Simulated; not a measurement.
Unnamed-code run on ZrO2 (P-3m1, 3 atoms in the cell): self-consistent single point.

Computed with PBE (plane waves, PAW; the unnamed code).

```yaml
crystal:
  lattice:
    - [2.99837, 0.00000, 0.00000]
    - [-1.49918, 2.59666, 0.00000]
    - [0.00000, 0.00000, 4.83699]
  atoms:
    - { symbol: Zr, position: [0.00000, 0.00000, 0.00000] }
    - { symbol: O, position: [0.33333, 0.66667, 0.25200] }
    - { symbol: O, position: [0.66667, 0.33333, 0.74800] }
```

Reference input (self-consistent single point, DFT, PBE, plane waves, default PAW files): kpoints.mp_grid.grid = 7 7 4; hamiltonian.xc = pbe; hamiltonian.pseudopotentials = {kind: paw} (the program's default PAW files); scf.occupations.method = gaussian; scf.occupations.width = 0.02 Ry. This run's input differs from it in these lines:

Input for the unnamed code:
```diff
@@ -12,3 +12,3 @@
   mp_grid:
-    grid: [7, 7, 4]
+    grid: [6, 6, 3]
 hamiltonian:
```

Log, with long lists cut:

```
SCF iter   1: F=—  HF=-5322.058874 eV  |F-HF|=—  |Δ(HF+E_count)|=         —  Δρ=7.56e-3  dr2=2.81e-2  ethr=1.77e-3  ⟨swp⟩=5.1  Hψ=1352  notcnv=0
all-band conjugate gradients solve this SCF's bands
preconditioner: auto → none
SCF iter   2: F=—  HF=-5322.062389 eV  |F-HF|=—  |Δ(HF+E_count)|=   3.52e-3  Δρ=9.61e-3  dr2=4.18e-2  ethr=1.17e-4  ⟨swp⟩=2.2  Hψ=523  notcnv=0
SCF iter   3: F=—  HF=-5322.053943 eV  |F-HF|=—  |Δ(HF+E_count)|=   8.45e-3  Δρ=1.05e-3  dr2=1.85e-4  ethr=1.17e-4  ⟨swp⟩=2.0  Hψ=366  notcnv=0
SCF iter   4: F=—  HF=-5322.054085 eV  |F-HF|=—  |Δ(HF+E_count)|=   1.42e-4  Δρ=1.81e-4  dr2=8.33e-6  ethr=7.72e-7  ⟨swp⟩=2.4  Hψ=452  notcnv=0
SCF iter   5: F=—  HF=-5322.054073 eV  |F-HF|=—  |Δ(HF+E_count)|=   1.16e-5  Δρ=4.31e-5  dr2=2.22e-7  ethr=3.47e-8  ⟨swp⟩=2.1  Hψ=423  notcnv=0
SCF iter   6: F=-5322.054074 eV  HF=-5322.054074 eV  |F-HF|=2.55e-9  |Δ(HF+E_count)|=   2.51e-7  Δρ=5.47e-6  dr2=5.52e-9  ethr=4.17e-10  ⟨swp⟩=6.9  Hψ=1335  notcnv=0
SCF 1 converged in 6 iterations: F = -5322.054074 eV  dr2 = 5.52e-9
Free energy (F): -5322.054074 eV
Internal energy: -5322.054074 eV  (E = F + TS)
E sigma→0 (E₀):  -5322.054074 eV
Fermi energy:    9.919549 eV
--- Forces (eV/Å), atoms counted from 1 ---
  atom   1  Zr     0.00000000     0.00000000     0.00000000
  atom   2  O     -0.00000000    -0.00000000    -2.47165198
  atom   3  O     -0.00000000     0.00000000     2.47165198
--- Stress (GPa, compression-positive) ---
       33.934342       0.000000      -0.000000
        0.000000      33.934342       0.000000
        0.000000       0.000000     -20.198509
  P = ⅓ Tr σ = 15.8901 GPa (158.901 kbar)
  The stress holds the Pulay correction. Without it, at fixed plane waves, as pw.x and ABINIT print it: P = 15.2571 GPa
```

The run converged in 6 iterations. Against the reference run the free energy hardly moves (within 1 meV/atom), the pressure moves little (15.88 to 15.89 GPa), the largest force moves little (2.469 to 2.472 eV/Å) and the gap on the mesh goes from 2.914 to 2.885 eV.

The starting cell was generated: these elements placed on a structure prototype, without a prior relaxation; it need not be a known phase or ordering of this composition. With a pressure of about 16 GPa the cell is away from its equilibrium volume at this level. Forces in this geometry exceed 1 eV/Å. The unnamed code's pressure includes its estimate of the finite-basis (Pulay) stress. Without the estimate this run gives 15.26 GPa.
